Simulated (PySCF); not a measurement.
Gas-phase reaction: 4 SiH4 + 2 C3H4 (allene) + 2 CCl4 → 4 CH3SiHCl2 + C4H8 (isobutene)

Energies from PySCF (xtb for GFN2), thermal terms from the rigid-rotor harmonic-oscillator model, ideal gas at 1 bar. † marks an energy on the PBE0/def2-TZVP geometry and frequencies; other levels use their own. MP2 freezes the core. All species are closed-shell singlets. MP2 isn't extrapolated to the basis-set limit.

| level | ΔH°(298 K), kJ |
|---|---|
| BLYP/def2-TZVP† | -1686 |
| GFN2-xTB | ? |
| MP2/def2-SVP† | ? |
| PBE/def2-TZVP† | ? |
| PBE0/def2-QZVP† | -1897 |
| PBE0/def2-SVP† | -1877 |
| PBE0/def2-TZVP | -1888 |
| r2SCAN/def2-TZVP† | ? |

Problem. What belongs in the gaps?

Solution. 
- GFN2-xTB, ΔH°(298 K), kJ: -1310
- MP2/def2-SVP†, ΔH°(298 K), kJ: -1863
- PBE/def2-TZVP†, ΔH°(298 K), kJ: -1783
- r2SCAN/def2-TZVP†, ΔH°(298 K), kJ: -1894
